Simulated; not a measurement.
```
CELL_PARAMETERS angstrom
      0.00000     2.61929     2.61929
      2.61929     0.00000     2.61929
      2.61929     2.61929     0.00000
ATOMIC_POSITIONS crystal
  Ge 0.00000 0.00000 0.00000
  Si 0.50000 0.50000 0.50000
```

Task: Give the reciprocal lattice vectors (with 2π) and the volume of the Brillouin zone.

Result: rows in 1/Å:
```
-1.1994   1.1994   1.1994
 1.1994  -1.1994   1.1994
 1.1994   1.1994  -1.1994
```

Zone volume 6.902 Å⁻³.

Task: Reduce the Γ-centred 14×14×14 Monkhorst–Pack mesh by symmetry and time reversal: how many points are left?

Result: 104 of 2744.

Cell and atoms are relaxed ones (PBE, not spin-polarised, no dispersion term). These elements were put into this structure type; it need not be a real phase. Worked out with spglib and pymatgen to 0.01 Å.
